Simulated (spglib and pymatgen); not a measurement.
**Na3CdPCO7: a form to analyse**

Space group P2₁/m (No. 11); a = 5.2552 Å, b = 7.0042 Å, c = 9.1760 Å, α = γ = 90.00°, β = 90.16°

```json
[
 {"atom": "Na", "site": "2e", "symmetry": "m", "x": "0.2404", "y": "0.2500", "z": "0.9166"},
 {"atom": "Na", "site": "4f", "symmetry": "1", "x": "0.2464", "y": "0.5028", "z": "0.2589"},
 {"atom": "Cd", "site": "2e", "symmetry": "m", "x": "0.7699", "y": "0.2500", "z": "0.3644"},
 {"atom": "P", "site": "2e", "symmetry": "m", "x": "0.2976", "y": "0.2500", "z": "0.5926"},
 {"atom": "C", "site": "2e", "symmetry": "m", "x": "0.7359", "y": "0.2500", "z": "0.0566"},
 {"atom": "O", "site": "2e", "symmetry": "m", "x": "0.2871", "y": "0.7500", "z": "0.0843"},
 {"atom": "O", "site": "2e", "symmetry": "m", "x": "0.9602", "y": "0.2500", "z": "0.1172"},
 {"atom": "O", "site": "2e", "symmetry": "m", "x": "0.5320", "y": "0.2500", "z": "0.1383"},
 {"atom": "O", "site": "4f", "symmetry": "1", "x": "0.2078", "y": "0.0732", "z": "0.6819"},
 {"atom": "O", "site": "2e", "symmetry": "m", "x": "0.5956", "y": "0.2500", "z": "0.5857"},
 {"atom": "O", "site": "2e", "symmetry": "m", "x": "0.1961", "y": "0.2500", "z": "0.4331"}
]
```

Primitive lattice vectors (Å):
```
 5.2552   0.0000   0.0000
 0.0000   7.0042   0.0000
-0.0262   0.0000   9.1760
```

Task: Compute the reciprocal basis b1, b2, b3 (a_i·b_j = 2π δ_ij).

Result: rows in 1/Å:
```
1.1956  0.0000  0.0034
0.0000  0.8971  0.0000
0.0000  0.0000  0.6847
```

Zone volume 0.7344 Å⁻³.

Task: How many irreducible k-points remain of a Γ-centred 8×6×6 mesh, with time reversal?

Result: 104 of 288.

Structure: Materials Project mp-767430, relaxed with DFT. Analysis: spglib and pymatgen, 0.01 Å.
